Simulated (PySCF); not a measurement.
Gas-phase reaction: CH3C(CH3)2CH3 ⇌ C3H6 (cyclic) + C2H6

Computed with PySCF (xtb for GFN2) and rigid-rotor harmonic-oscillator thermochemistry at 1 bar. The comparison is the NASA 1993 polynomial table, which mixes measured and estimated data. † marks an energy on the PBE0/def2-TZVP geometry and frequencies; other levels use their own. CCSD(T) freezes the core. All species are closed-shell singlets. B3LYP is the form with VWN-RPA correlation. CCSD(T) isn't extrapolated to the basis-set limit. The harmonic model lacks anharmonicity and excited electronic states, which grow with temperature; levels with a mode under 35 cm⁻¹ are left out. Internal rotation in CH3C(CH3)2CH3, C2H6 is treated as a harmonic vibration of one conformer, which makes the entropy rough. The table's entry may be an old estimate for CH3C(CH3)2CH3 (not checked at source).

log10 K (1 bar standard state):

```csv
T (K),table,B3LYP/def2-TZVP†,CCSD(T)/def2-SVP†,GFN2-xTB
800,-0.8,1.2,-1.3,-0.4
1200,1.9,3.3,1.6,2.1
1800,3.5,4.6,3.5,3.7
2000,3.7,4.8,3.8,4.0
2500,4.1,5.2,4.4,4.5
```
Ten kJ in ΔG° is worth 0.65 decades in K at 800 K and 0.21 at 2500 K.
